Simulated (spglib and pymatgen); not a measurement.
Space group P-62m (No. 189); a = b = 7.2630 Å, c = 4.4244 Å, α = β = 90.00°, γ = 120.00°

| atom | site | symmetry | x | y | z |
|---|---|---|---|---|---|
| Y | 3g | m2m | 0.4255 | 0.4255 | 0.5000 |
| Mg | 3f | m2m | 0.0000 | 0.2436 | 0.0000 |
| Ga | 2c | -6.. | 0.3333 | 0.6667 | 0.0000 |
| Ga | 1b | -62m | 0.0000 | 0.0000 | 0.5000 |

The cell is strained by -2 % along [100]; perpendicular directions and fractional coordinates are kept.

Problem. What space group results, and how do the sites split?

Solution. Orthorhombic, point group mm2 (order 4, from 12), Pearson symbol oS18. Geometry alone; nothing is said of energy. Sites in one of the equivalent settings:

Space group Amm2 (No. 38); a = 4.424 Å, b = 12.580 Å, c = 7.118 Å, α = β = γ = 90.00°

```
atom  site  symmetry       x       y       z
----  ----  --------  ------  ------  ------
Y       4e       m..  0.5000  0.2128  0.2128
Y       2b       mm2  0.5000  0.5000  0.0745
Mg      4d       m..  0.0000  0.3782  0.3782
Mg      2a       mm2  0.0000  0.0000  0.2436
Ga      4d       m..  0.0000  0.3333  0.0000
Ga      2b       mm2  0.5000  0.5000  0.5000
```

Coordinates from mp-5590 of the Materials Project (computed, not measured). Analysis: spglib and pymatgen, 0.01 Å.
